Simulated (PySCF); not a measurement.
Computed Raman spectrum (relative Raman activity) of a molecule C₄H₄BrF. Coordinates come from a r2SCAN-D4/def2-SVP optimisation. Other conformers were not sampled. Computed with r2SCAN-D4/def2-SVP (PySCF). Frequencies are harmonic and unscaled.

Lines under 2 % of the strongest are left out, and lines within 2 cm⁻¹ are merged.

| ν (cm⁻¹) | relative intensity |
|---|---|
| 268 | 3.7 |
| 386 | 4.5 |
| 428 | 2.5 |
| 558 | 3.1 |
| 638 | 2.4 |
| 826 | 2.0 |
| 908 | 2.3 |
| 1112 | 3.9 |
| 1266 | 9.0 |
| 1373 | 7.3 |
| 1428 | 5.3 |
| 1436 | 6.4 |
| 1474 | 4.4 |
| 2070 | 7.6 |
| 3038 | 100 |
| 3131 | 48 |
| 3161 | 48 |
| 3175 | 88 |

Question: Identify the compound among the candidates.
(A) CC=C=C(F)Br
(B) FC=C=CCBr
(C) CC(Br)=C=CF
(D) C=C/C=C(\F)Br

Answer: C, CC(Br)=C=CF
